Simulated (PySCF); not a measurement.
CH₆AsBO, SMILES COB[AsH2]. The structure is a stationary point at B3LYP-D3(BJ)/def2-SVP. This is a generated structure with no PubChem entry under its InChIKey; it may be hypothetical. One conformer was computed; it need not be the lowest.

Level of theory: B3LYP-D3(BJ)/def2-SVP run with PySCF.

Harmonic wavenumbers (cm⁻¹): 122, 153, 164, 191, 301, 534, 588, 742, 860, 992, 997, 1110, 1181, 1189, 1384, 1467, 1471, 1494, 2186, 2202, 2547, 3022, 3116, 3122. Rotational constants (GHz): 30.88, 1.568, 1.526; symmetry number 1.

Work out the zero-point energy and the ideal-gas rigid-rotor harmonic-oscillator thermochemistry at 298.15 K and 1 atm.

ZPE = ½ Σ hcν = ½ × 31135 cm⁻¹ = 44.51 kcal/mol. H − E(el) = 49.16 kcal/mol. Entropy in cal/(mol K): translation 40.26, rotation 25.88, vibration 13.72, total 79.85. G − E(el) = 25.35 kcal/mol. Cp = 22.57 cal/(mol K). Modes under 150 cm⁻¹ make the vibrational entropy uncertain.
